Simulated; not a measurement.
Starting geometry of a relaxation: C3Ti3, start arrangement: planar ring, atoms in the order Ti-C-Ti-C-Ti-C.

```xyz
6

Ti     2.4407     0.0000     0.0000
C      1.2204     2.1137     0.0000
Ti    -1.2204     2.1137     0.0000
C     -2.4407     0.0000     0.0000
Ti    -1.2204    -2.1137     0.0000
C      1.2204    -2.1137     0.0000
```
Charge 0, spin multiplicity 1.

Problem. Where does a relaxation with PBE0-D3(BJ)/def2-TZVP, restricted as run take it?

Solution. After 9 energy evaluations the energy has fallen by 1260.6 kJ/mol and the atoms rearrange to a network that is planar, 9 bonds (3 C with 2 neighbours, 3 Ti with 4 neighbours). Against the start: Newly counted as bonds: Ti1–Ti3 (4.23 → 3.19 Å), Ti1–Ti5 (4.23 → 3.19 Å), Ti3–Ti5 (4.23 → 3.19 Å). The end point (D3h): saddle of order 3, 185i, 96i, 96i cm⁻¹. The lowest imaginary mode moves mainly C4, C2, C6. The symmetry of the start probably held the run here.
Displaced along the imaginary mode, the structure relaxes by a further 7.04 kJ/mol and now the bonds are those of the previous point: three-dimensional, 9 bonds (3 C with 2 neighbours, 3 Ti with 4 neighbours) (now against before: Ti–Ti 3.09 against 3.19 Å; C–Ti–C–Ti torsions 29° against 0°). The end point (C3v): minimum.

Final geometry:
Distances (Å): Ti1–C2 1.832, Ti1–Ti3 3.092, Ti1–Ti5 3.092, Ti1–C6 1.832, C2–Ti3 1.832, Ti3–C4 1.832, Ti3–Ti5 3.092, C4–Ti5 1.832, Ti5–C6 1.832; angles (°): C2–Ti1–Ti3 32.4, C2–Ti1–Ti5 91.4, C2–Ti1–C6 120.5, Ti3–Ti1–Ti5 60.0, Ti3–Ti1–C6 91.4, Ti5–Ti1–C6 32.4, Ti1–C2–Ti3 115.2, Ti1–Ti3–C2 32.4, Ti1–Ti3–C4 91.4, Ti1–Ti3–Ti5 60.0, C2–Ti3–C4 120.5, C2–Ti3–Ti5 91.4, C4–Ti3–Ti5 32.4, Ti3–C4–Ti5 115.2, Ti1–Ti5–Ti3 60.0, Ti1–Ti5–C4 91.4, Ti1–Ti5–C6 32.4, Ti3–Ti5–C4 32.4, Ti3–Ti5–C6 91.4, C4–Ti5–C6 120.5, Ti1–C6–Ti5 115.2.

Another start of this set ends 194.6 kJ/mol lower at this level (three-dimensional, 12 bonds (2 C with 3 neighbours, 1 C with 5 neighbours, 2 Ti with 4 neighbours, 1 Ti with 5 neighbours); Cs). The multiplicity was held at 1; other spin states were not compared, and one may lie lower. Bonds are judged by distance (1.2 times the sum of covalent radii, 1.32 for bridging hydrogen, 1.5 where pieces are held stiffly; atoms across a flat four-ring of two O, N, S or halogen bridges, and doubly bridged s-block atoms, are not joined).
